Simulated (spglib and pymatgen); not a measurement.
BaSb₂Pd structure problem

```
CELL_PARAMETERS angstrom
      2.46233    -9.26436     0.00000
      2.46233     9.26436     0.00000
      0.00000     0.00000     5.01120
ATOMIC_POSITIONS crystal
  Ba 0.60636 0.39364 0.25000
  Ba 0.39364 0.60636 0.75000
  Sb 0.95845 0.04155 0.25000
  Sb 0.04155 0.95845 0.75000
  Sb 0.75144 0.24856 0.75000
  Sb 0.24856 0.75144 0.25000
  Pd 0.18719 0.81281 0.75000
  Pd 0.81281 0.18719 0.25000
```

Q: Compute the reciprocal basis b1, b2, b3 (a_i·b_j = 2π δ_ij).

A: rows in 1/Å:
```
 1.2759  -0.3391   0.0000
 1.2759   0.3391   0.0000
 0.0000   0.0000   1.2538
```

Zone volume 1.085 Å⁻³.

Q: How many irreducible k-points remain of a Γ-centred 5×5×5 mesh, with time reversal?

A: 27 of 125.

The structure is the DFT-relaxed one (GGA, GGA+U or r2SCAN) of Materials Project entry mp-9768. Worked out with spglib and pymatgen to 0.01 Å.
